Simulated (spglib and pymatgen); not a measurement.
## Ho(FeSi)₂ in I4/mmm

Space group I4/mmm (No. 139); a = b = 3.870 Å, c = 9.806 Å, α = β = γ = 90.00°

```csv
atom,site,symmetry,x,y,z
Ho,2a,4/mmm,0.0000,0.0000,0.0000
Fe,4d,-4m2,0.0000,0.5000,0.2500
Si,4e,4mm,0.0000,0.0000,0.3722
```

**Question.** Generate every atomic position in the conventional cell.

**Answer.** 10 atoms, in fractional coordinates:

```json
[
 {"atom": "Ho", "x": "0.0000", "y": "0.0000", "z": "0.0000"},
 {"atom": "Ho", "x": "0.5000", "y": "0.5000", "z": "0.5000"},
 {"atom": "Fe", "x": "0.0000", "y": "0.5000", "z": "0.2500"},
 {"atom": "Fe", "x": "0.0000", "y": "0.5000", "z": "0.7500"},
 {"atom": "Fe", "x": "0.5000", "y": "0.0000", "z": "0.2500"},
 {"atom": "Fe", "x": "0.5000", "y": "0.0000", "z": "0.7500"},
 {"atom": "Si", "x": "0.0000", "y": "0.0000", "z": "0.3722"},
 {"atom": "Si", "x": "0.0000", "y": "0.0000", "z": "0.6278"},
 {"atom": "Si", "x": "0.5000", "y": "0.5000", "z": "0.1278"},
 {"atom": "Si", "x": "0.5000", "y": "0.5000", "z": "0.8722"}
]
```

Coordinates from mp-3191 of the Materials Project (computed, not measured). (spglib and pymatgen; tolerance 0.01 Å.)
